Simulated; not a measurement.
**Changing one interface of NiSi2/ZnS/NiSi2**

What does a monolayer at the interface do to tunnelling in NiSi2/ZnS/NiSi2? Both electrodes are NiSi2 fluorite(111) turned by 180 degrees (type B); the barrier is ZnS wurtzite(0001) (whole bilayers). In the first transport cell, after relaxation, the nearest pair of electrode and barrier is Si–S at 2.34 Å, along the normal, at the lower face and Si–Zn at 2.47 Å, along the normal, at the upper one. Added layers are forced onto the same net, whatever their own spacing. All share a net of side 3.85 Å, which strains the lower electrode by +0.3 % and the barrier by +0.0 %, against typed lattice constants near PBE's. The first steps treat the bulk electrodes alone.

Calculated with an electronic-structure code; PBE DFT, plane waves, PAW files, in the first sound run; inputs show where later runs differ.

## 1. The structure

It takes space group R-3m (No. 166, trigonal). Conventional cell: a = 3.850 Å, b = 3.850 Å, c = 9.387 Å, α = 90.00°, β = 90.00°, γ = 120.00°. Nearest to Si lie 4 Ni at 2.35 to 2.36 Å. Nearest to Ni lie 8 Si at 2.35 to 2.36 Å. Farther neighbours are not listed.

## 2. The strained electrode

The electrode is held to the junction's net and relaxed along the normal; its spacing is used for the ideal lead layers.

input.yaml

```yaml
crystal:
  lattice:
    - [3.85, 0.0, 0.0]
    - [-1.925, 3.3341978046, 0.0]
    - [0.0, 0.0, 9.3871861479]
  atoms:
    - { symbol: Si, position: [0.0, 0.0, 0.0] }
    - { symbol: Ni, position: [0.6666666667, 0.3333333333, 0.0833333333] }
    - { symbol: Si, position: [0.3333333333, 0.6666666667, 0.1666666667] }
    - { symbol: Si, position: [0.6666666667, 0.3333333333, 0.3333333333] }
    - { symbol: Ni, position: [0.3333333333, 0.6666666667, 0.4166666667] }
    - { symbol: Si, position: [0.0, 0.0, 0.5] }
    - { symbol: Si, position: [0.3333333333, 0.6666666667, 0.6666666667] }
    - { symbol: Ni, position: [0.0, 0.0, 0.75] }
    - { symbol: Si, position: [0.6666666667, 0.3333333333, 0.8333333333] }
kpoints:
  mp_grid: { grid: [12, 12, 3] }
scf:
  occupations: { method: fermi_dirac, width: 0.1 }
  max_iter: 150
hamiltonian:
  xc: pbe
relax:
  f_tol: 0.01
  max_steps: 40
  cell: { fix: [a, b, angles] }
```

Command:

```
$ dft run input.yaml --threads 8 --pin off --max-ram 24576MiB --backend cpu --events-out ev --progress --plain --runs-dir out
```

Numbers of over 12 decimals in the logs are rounded to 6 here.

What it wrote:

```text
Engine: dft, aarch64-unknown-linux-gnu
Pseudopotentials: kind: paw
Pseudopotential: Si, paw, valence charge 4, recommended cutoff 420 eV (normal), Si.paw
Pseudopotential: Ni, paw, valence charge 18, recommended cutoff 420 eV (normal), Ni.paw
Functional definition: PBE
  parameter kappa = 0.804
  parameter beta = 0.066725
  exchange = pbe_x(kappa = kappa, mu = beta*pi^2/3)
  correlation = pbe_c(beta = beta)
Crystal: 9 atoms, lattice volume = 120.500 Å³
Basis set: ecut = 420 eV, 2299 PW (Γ), exchange–correlation on 54×54×128 points (8 copies of the dense FFT grid, shifted against one another)
Bands: 48, of which v1, the nominal top of the filled ones, is band 39 counted from 1 (38 counted from 0)
Symmetry: 36 space group operations
Space group: R-3m (ITA 166), of the structure as read, at distance tolerance 4.9e-5 Å
k-points: 50 of 432
Non-local potential: Si, projectors of the file, l = 0: 2, l = 1: 2, l = 2: 2
Non-local potential: Ni, projectors of the file, l = 0: 3, l = 1: 2, l = 2: 3, l = 3: 1
PAW form: soft (Blöchl's): semilocal exchange-correlation on the pseudo side does not see the compensation charge
PAW one-centre angular grid: Si, 110 points (default); XC on 64 Gauss nodes
PAW one-centre angular grid: Ni, 590 points (default); XC on 64 Gauss nodes
Initial density: superposition of atomic densities (neutral atoms: chi_scale 0, normalization atom), corrected by the library's trained network
Initial wavefunctions: pseudopotential atomic-orbital guess
Functional: x = pbe(κ = 0.804, μ = 0.219515), c = pbe(β = 0.066725)
SCF iter   1: F=—  HF=-21337.250668 eV  |F-HF|=—  |Δ(HF+E_count)|=         —  Δρ=1.03e-2  dr2=9.22e-2  ethr=1.77e-3  ⟨swp⟩=7.6  Hψ=10219  notcnv=0  defer=3
preconditioner: auto → Kerker (q_TF=auto, 2.538 Å⁻¹)  [metal: Δε(μ)=0.025 eV  Ē_g=7.310 eV  σ=0.100 eV  W_gap=0.06  n_scr=36 (ndim 8)  ℏωp=24.9 eV  f_vac=0.000  D(μ)=2.80/eV (n_scr^D=24)]
SCF iter   2: F=—  HF=-21337.242204 eV  |F-HF|=—  |Δ(HF+E_count)|=   8.46e-3  Δρ=4.20e-3  dr2=1.85e-2  ethr=1.18e-4  ⟨swp⟩=2.0  Hψ=3004  notcnv=0  defer=3
SCF iter   3: F=—  HF=-21337.240271 eV  |F-HF|=—  |Δ(HF+E_count)|=   1.93e-3  Δρ=5.34e-4  dr2=2.65e-4  ethr=2.37e-5  ⟨swp⟩=1.3  Hψ=2534  notcnv=0  defer=4
SCF iter   4: F=—  HF=-21337.240415 eV  |F-HF|=—  |Δ(HF+E_count)|=   1.44e-4  Δρ=1.95e-4  dr2=6.11e-5  ethr=3.39e-7  ⟨swp⟩=2.0  Hψ=4298  notcnv=0  defer=5
SCF iter   5: F=—  HF=-21337.240410 eV  |F-HF|=—  |Δ(HF+E_count)|=   4.82e-6  Δρ=2.08e-4  dr2=3.73e-5  ethr=7.83e-8  ⟨swp⟩=2.0  Hψ=3765  notcnv=0  defer=5
SCF iter   6: F=—  HF=-21337.240413 eV  |F-HF|=—  |Δ(HF+E_count)|=   2.52e-6  Δρ=6.60e-5  dr2=4.98e-6  ethr=4.79e-8  ⟨swp⟩=2.0  Hψ=3354  notcnv=0  defer=5
SCF iter   7: F=—  HF=-21337.240415 eV  |F-HF|=—  |Δ(HF+E_count)|=   1.75e-6  Δρ=1.16e-5  dr2=2.34e-7  ethr=6.38e-9  ⟨swp⟩=2.0  Hψ=3280  notcnv=0  defer=5
SCF iter   8: F=-21337.240415 eV  HF=-21337.240415 eV  |F-HF|=3.62e-9  |Δ(HF+E_count)|=   1.47e-7  Δρ=2.80e-6  dr2=1.55e-8  ethr=1.28e-10  ⟨swp⟩=4.1  Hψ=8493  notcnv=0
SCF 1 converged in 8 iterations: F = -21337.240415 eV  dr2 = 1.55e-8
  greatest PAW one-centre occupation: 1.000 electrons in one spin orbital (limit 2), on the Ni atom at site 7 (counted from 0), in its partial waves of l = 1
relax step   1: F+E_penalty+E_count = -21337.24041470 eV  Δ(F+E_penalty+E_count) = +0.000e0 eV  max|allowed force component| = 2.367e-3 eV/Å  Δτ_max = 0.0000 Å  P = +0.660 GPa  Ω = 120.500 Å³  fix = [a, b, alpha, beta, gamma]  reactions: a -0.130, b -0.130 GPa  (8 SCF iters, dr2 threshold 1.00e-7 eV, accepted)
Crystal: 9 atoms, lattice volume = 121.074 Å³
Basis set: ecut = 420 eV, 2323 PW (Γ), exchange–correlation on 54×54×128 points (8 copies of the dense FFT grid, shifted against one another)
Initial density: handed on by an earlier stage of this run
Initial wavefunctions: those handed on with the density
iter 1 solved again at ethr=9.31e-7 eV; its pass at ethr=3.10e-3 eV (dr2=7.26e-4 eV) is discarded
SCF iter   1: F=—  HF=-21337.246243 eV  |F-HF|=—  |Δ(HF+E_count)|=         —  Δρ=9.51e-4  dr2=6.18e-4  ethr=9.31e-7  ⟨swp⟩=2.2  Hψ=10919  notcnv=0
preconditioner: auto → Kerker (q_TF=auto, 2.536 Å⁻¹)  [metal: Δε(μ)=0.004 eV  Ē_g=7.304 eV  σ=0.100 eV  W_gap=0.01  n_scr=36 (ndim 8)  ℏωp=24.8 eV  f_vac=0.002  D(μ)=2.75/eV (n_scr^D=24)]
SCF iter   2: F=—  HF=-21337.246116 eV  |F-HF|=—  |Δ(HF+E_count)|=   1.27e-4  Δρ=3.85e-4  dr2=1.28e-4  ethr=7.92e-7  ⟨swp⟩=1.1  Hψ=2480  notcnv=0
SCF iter   3: F=—  HF=-21337.246093 eV  |F-HF|=—  |Δ(HF+E_count)|=   2.31e-5  Δρ=1.77e-4  dr2=3.10e-5  ethr=1.64e-7  ⟨swp⟩=1.1  Hψ=2509  notcnv=0
SCF iter   4: F=—  HF=-21337.246090 eV  |F-HF|=—  |Δ(HF+E_count)|=   2.87e-6  Δρ=8.60e-5  dr2=8.73e-6  ethr=3.97e-8  ⟨swp⟩=2.1  Hψ=3469  notcnv=0
iter 5 did not close the SCF: its close was put off for the readings that it lacked (scf_convergence_deferred on its scf_iter line)
SCF iter   5: F=-21337.246091 eV  HF=-21337.246091 eV  |F-HF|=7.33e-8  |Δ(HF+E_count)|=   3.26e-7  Δρ=1.45e-5  dr2=3.98e-7  ethr=1.12e-8  ⟨swp⟩=2.1  Hψ=3455  notcnv=0
SCF iter   6: F=-21337.246091 eV  HF=-21337.246091 eV  |F-HF|=1.72e-9  |Δ(HF+E_count)|=   1.98e-7  Δρ=6.55e-6  dr2=4.79e-8  ethr=5.11e-10  ⟨swp⟩=2.9  Hψ=8584  notcnv=0
SCF 2 converged in 6 iterations: F = -21337.246091 eV  dr2 = 4.79e-8
relax step   2: F+E_penalty+E_count = -21337.24609099 eV  Δ(F+E_penalty+E_count) = -5.676e-3 eV  max|allowed force component| = 1.573e-3 eV/Å  Δτ_max = 0.0037 Å  P = -0.028 GPa  Ω = 121.074 Å³  energy of the carried Pulay correction = -1.571e-4 eV  fix = [a, b, alpha, beta, gamma]  reactions: a -0.565, b -0.565 GPa  (6 SCF iters, dr2 threshold 9.00e-7 eV, accepted)
Crystal: 9 atoms, lattice volume = 121.572 Å³
Basis set: ecut = 420 eV, 2371 PW (Γ), exchange–correlation on 54×54×128 points (8 copies of the dense FFT grid, shifted against one another)
iter 1 solved again at ethr=7.24e-7 eV; its pass at ethr=3.10e-3 eV (dr2=5.64e-4 eV) is discarded
SCF iter   1: F=—  HF=-21337.247709 eV  |F-HF|=—  |Δ(HF+E_count)|=         —  Δρ=8.20e-4  dr2=4.63e-4  ethr=7.24e-7  ⟨swp⟩=2.1  Hψ=10893  notcnv=0
preconditioner: auto → Kerker (q_TF=auto, 2.534 Å⁻¹)  [metal: Δε(μ)=0.023 eV  Ē_g=7.276 eV  σ=0.100 eV  W_gap=0.06  n_scr=36 (ndim 8)  ℏωp=24.7 eV  f_vac=0.002  D(μ)=2.73/eV (n_scr^D=24)]
SCF iter   2: F=—  HF=-21337.247602 eV  |F-HF|=—  |Δ(HF+E_count)|=   1.07e-4  Δρ=3.33e-4  dr2=9.89e-5  ethr=5.93e-7  ⟨swp⟩=1.1  Hψ=2482  notcnv=0
SCF iter   3: F=—  HF=-21337.247585 eV  |F-HF|=—  |Δ(HF+E_count)|=   1.73e-5  Δρ=1.52e-4  dr2=2.39e-5  ethr=1.27e-7  ⟨swp⟩=1.1  Hψ=2472  notcnv=0
SCF iter   4: F=—  HF=-21337.247583 eV  |F-HF|=—  |Δ(HF+E_count)|=   1.91e-6  Δρ=7.60e-5  dr2=6.90e-6  ethr=3.06e-8  ⟨swp⟩=2.1  Hψ=3436  notcnv=0
iter 5 did not close the SCF: its close was put off for the readings that it lacked (scf_convergence_deferred on its scf_iter line)
SCF iter   5: F=-21337.247583 eV  HF=-21337.247583 eV  |F-HF|=8.95e-8  |Δ(HF+E_count)|=   3.31e-7  Δρ=1.24e-5  dr2=2.98e-7  ethr=8.85e-9  ⟨swp⟩=2.2  Hψ=3516  notcnv=0
SCF iter   6: F=-21337.247584 eV  HF=-21337.247584 eV  |F-HF|=4.91e-9  |Δ(HF+E_count)|=   1.65e-7  Δρ=6.16e-6  dr2=4.05e-8  ethr=3.82e-10  ⟨swp⟩=2.9  Hψ=8412  notcnv=0
SCF 3 converged in 6 iterations: F = -21337.247584 eV  dr2 = 4.05e-8
relax step   3: F+E_penalty+E_count = -21337.24758357 eV  Δ(F+E_penalty+E_count) = -1.493e-3 eV  max|allowed force component| = 1.217e-3 eV/Å  Δτ_max = 0.0031 Å  P = -0.609 GPa  Ω = 121.572 Å³  energy of the carried Pulay correction = -2.929e-4 eV  fix = [a, b, alpha, beta, gamma]  reactions: a -0.925, b -0.925 GPa  (6 SCF iters, dr2 threshold 9.00e-7 eV, accepted)
Initial wavefunctions: pseudopotential atomic-orbital guess (no wavefunctions were taken with the density)
iter 1 solved again at ethr=3.72e-6 eV; its pass at ethr=3.10e-3 eV (dr2=2.90e-3 eV) is discarded
SCF iter   1: F=—  HF=-21337.247397 eV  |F-HF|=—  |Δ(HF+E_count)|=         —  Δρ=2.83e-4  dr2=2.04e-6  ethr=3.72e-6  ⟨swp⟩=2.8  Hψ=15309  notcnv=0
eigensolver tolerance schedule: the retry pair's looser diagonalisation over-reported the residual by 1422.87 of it (diagonalisation noise at an unbounded share of the residual, at the tolerance the schedule requests for it); recorded, not acted on — ethr = c·dr2/N_el stays at c = 1.0e-1
preconditioner: auto → Kerker (q_TF=auto, 2.534 Å⁻¹)  [metal: Δε(μ)=0.024 eV  Ē_g=7.276 eV  σ=0.100 eV  W_gap=0.06  n_scr=36 (ndim 8)  ℏωp=24.7 eV  f_vac=0.002  D(μ)=2.73/eV (n_scr^D=24)]
SCF iter   2: F=—  HF=-21337.247733 eV  |F-HF|=—  |Δ(HF+E_count)|=   3.36e-4  Δρ=1.43e-4  dr2=5.30e-7  ethr=2.61e-9  ⟨swp⟩=2.5  Hψ=4462  notcnv=0
SCF iter   3: F=—  HF=-21337.247865 eV  |F-HF|=—  |Δ(HF+E_count)|=   1.31e-4  Δρ=2.67e-6  dr2=9.01e-9  ethr=6.79e-10  ⟨swp⟩=1.7  Hψ=2469  notcnv=0
SCF iter   4: F=—  HF=-21337.247865 eV  |F-HF|=—  |Δ(HF+E_count)|=   6.33e-9  Δρ=1.68e-6  dr2=2.80e-9  ethr=1.15e-11  ⟨swp⟩=2.0  Hψ=3758  notcnv=0
SCF iter   5: F=—  HF=-21337.247865 eV  |F-HF|=—  |Δ(HF+E_count)|=  5.64e-10  Δρ=7.03e-7  dr2=7.72e-10  ethr=3.59e-12  ⟨swp⟩=2.1  Hψ=3501  notcnv=0
SCF iter   6: F=-21337.247865 eV  HF=-21337.247865 eV  |F-HF|=2.91e-11  |Δ(HF+E_count)|=  3.89e-10  Δρ=1.73e-7  dr2=5.75e-11  ethr=1.00e-12  ⟨swp⟩=3.1  Hψ=9628  notcnv=0
SCF 4 converged in 6 iterations: F = -21337.247865 eV  dr2 = 5.75e-11
relax step   4: F+E_penalty+E_count = -21337.24786487 eV  Δ(F+E_penalty+E_count) = -2.813e-4 eV  max|allowed force component| = 1.180e-3 eV/Å  Δτ_max = 0.0000 Å  P = -0.607 GPa  Ω = 121.572 Å³  fix = [a, b, alpha, beta, gamma]  reactions: a -0.924, b -0.924 GPa  stress off target by 2.58e-2 GPa on what of the cell is left free  SCF on the basis re-selected at this cell (its energy is not comparable with the rows above)  (6 SCF iters)
basis re-selected at this cell: Δ(F+E_penalty+E_count) = -2.813e-4 eV, ΔP = +0.001 GPa vs the last step (what re-selecting the basis moved, of the pressure what is left beyond the Pulay correction that the steps carried, after the strain that the cell walked since its last selection, with what the two solves' SCF thresholds leave and, on support functions, any second-order correction that the steps lacked; it is no m [...]
SCF converged after 6 iterations
Free energy (F): -21337.247865 eV
Harris-Foulkes:  -21337.247865 eV  (|F-HF|=2.91e-11)
Internal energy: -21337.158053 eV  (E = F + TS)
E sigma→0 (E₀):  -21337.202959 eV
Entropy (-TS):   -0.089811 eV (-9.979 meV/atom)
Fermi energy:    12.792013 eV
--- Per-component energies (eV) ---
  E_band       = -1057.933156
  E_kinetic    = 1106.859534
  E_local      = -14818.148658  (includes V_loc(G=0)·N_el)
  E_nonlocal   = 2038.885867
  E_hartree    = 6404.681667
  E_xc         = -596.061996
  E_vxc        = -623.111788  (∫ρ·V_xc dr)
  E_paw        = -7954.406138  (= ΣΔE_a)
  E_vpaw       = -1571.783649  (= ΣTr[D̂ρ^β])
  E_aug_tail   = 0.001539  (compensation charges beyond the density's cutoff)
  E_ewald      = -7518.969868
  E_smearing   = -0.089811  (= −TS)
  E_closure    = -0.000000  (closes the sum)
  Σ components = -21337.247865   (vs F -21337.247865, Δ=0.00e0)
--- Forces (eV/Å), atoms counted from 1 ---
  atom   1  Si    -0.00000000    -0.00000000     0.00118012
  atom   2  Ni     0.00000000     0.00000000     0.00000000
  atom   3  Si    -0.00000000     0.00000000    -0.00118012
  atom   4  Si    -0.00000000    -0.00000000     0.00118012
  atom   5  Ni    -0.00000000    -0.00000000     0.00000000
  atom   6  Si     0.00000000     0.00000000    -0.00118012
  atom   7  Si     0.00000000    -0.00000000     0.00118012
  atom   8  Ni     0.00000000     0.00000000     0.00000000
  atom   9  Si    -0.00000000     0.00000000    -0.00118012
  max |Σ_I F_I| component: 3.70e-17 eV/Å
--- Stress (GPa, compression-positive) ---
       -0.924001       0.000000      -0.000000
       -0.000000      -0.924001      -0.000000
       -0.000000      -0.000000       0.025803
  P = ⅓ Tr σ = -0.6074 GPa (-6.074 kbar)
--- Relaxed structure (3 steps of the walk, 3 accepted, 1 SCFs on fresh bases) ---
  F+E_penalty+E_count = -21337.24786487 eV   max|allowed force component| = 1.180e-3 eV/Å   (the final SCF, on the basis selected at the relaxed cell)
  cell:  # Å, volume = 121.5724 Å³
    - [3.850000, 0, 0]
    - [-1.925000, 3.334198, 0]
    - [0, 0, 9.470718]
  atoms:
    - { symbol: Si, position: [0, 0, -0.000723902] }
    - { symbol: Ni, position: [0.666667, 0.333333, 0.083333] }
    - { symbol: Si, position: [0.333333, 0.666667, 0.167391] }
    - { symbol: Si, position: [0.666667, 0.333333, 0.332609] }
    - { symbol: Ni, position: [0.333333, 0.666667, 0.416667] }
    - { symbol: Si, position: [0, 0, 0.500724] }
    - { symbol: Si, position: [0.333333, 0.666667, 0.665943] }
    - { symbol: Ni, position: [0, 0, 0.75] }
    - { symbol: Si, position: [0.666667, 0.333333, 0.834057] }
```

Elapsed: 9.1 s, on 8 threads of Arm Neoverse V2, shared host; peak memory 0.73 GiB; 64 s of CPU time.

This run has no spin polarisation, although Ni can carry a moment.

Relaxation path:

```tsv
step	energy less that of the first step (eV)	largest force component (eV/Å)	pressure (GPa)	volume (Å³)
1	0.0000	0.0024	0.66	120.50
2	-0.0057	0.0016	-0.03	121.07
3	-0.0072	0.0012	-0.61	121.57
4*	-0.0075	0.0012	-0.61	121.57
```

Relaxation steps marked * repeat the geometry before them on a plane-wave basis chosen anew for their cell, so energy and pressure can jump there.

Forces are held to the 36 operations that the run works with; a distortion that breaks them can't arise in this run.

```tsv
conventional cell, symmetrised	before	after	change
a (Å)	3.850	3.850	+0.0 %
b (Å)	3.850	3.850	+0.0 %
c (Å)	9.387	9.471	+0.9 %
volume (Å³/atom)	13.39	13.51	+0.9 %
```

Numbers from this step:

* free energy: -21337.2479 eV
* Fermi energy: 12.79 eV
* pressure: -0.6074 GPa

The relaxation ends with a largest force component of 0.0012 eV/Å.

(Part 1 of 6 ends here.)

[Logs are printed without paths, hosts, clocks, repeated set-up lines and the standing remarks that a program may print on its own settings, such as how far it seeks lower states.]

[Hosts, paths, dates, database ids (printed as entryN), source tags and the programs' standing remarks are cut or masked in the printed files.]
